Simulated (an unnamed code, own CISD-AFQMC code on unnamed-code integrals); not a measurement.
H2OSi, SMILES `O[SiH]` (lower singlet; H–O–Si–H torsion 180°) (charge 0, multiplicity 1). This singlet lies 1.72 eV below the relaxed triplet at the level composite: frozen-core CCSD(T) with HF/cc-pVQZ and the correlation energy extrapolated as X^-3 from cc-pVTZ and cc-pVQZ, plus CCSDT(Q) minus CCSD(T) in cc-pVDZ // PBE0-D3(BJ)/def2-TZVP (unnamed code).

Z-matrix (Å, degrees):
```
O
H 1 0.9610
Si 1 1.6572 2 114.07
H 3 1.5316 1 94.48 2 179.99
```
Charge 0, spin multiplicity 1.

Frozen-core correlation energies in cc-pVDZ at a geometry from PBE0-D3(BJ)/def2-TZVP, on an HF energy of -364.94474 Ha (<S^2> = 0.00, restricted and unstable towards unrestricted orbitals). Wave-function levels are from the unnamed code, the walk from an own CISD-AFQMC code on the unnamed code integrals (time step 0.005/Ha, trial state from CCSD amplitudes, largest double 0.09).

```
level    correlation energy (mHa)
-------  ------------------------
MP2                        -274.9
CCSD                       -298.6
CCSD(T)                    -305.8
CCSDTQ                     -307.2
```

What correlation energy does phaseless AFQMC give, and where does it lie among these levels?

-306.8 ± 0.3 mHa (one standard error). AFQMC minus each level: MP2 -31.9 mHa, CCSD -8.2 mHa, CCSD(T) -1.0 mHa, CCSDTQ +0.4 mHa.
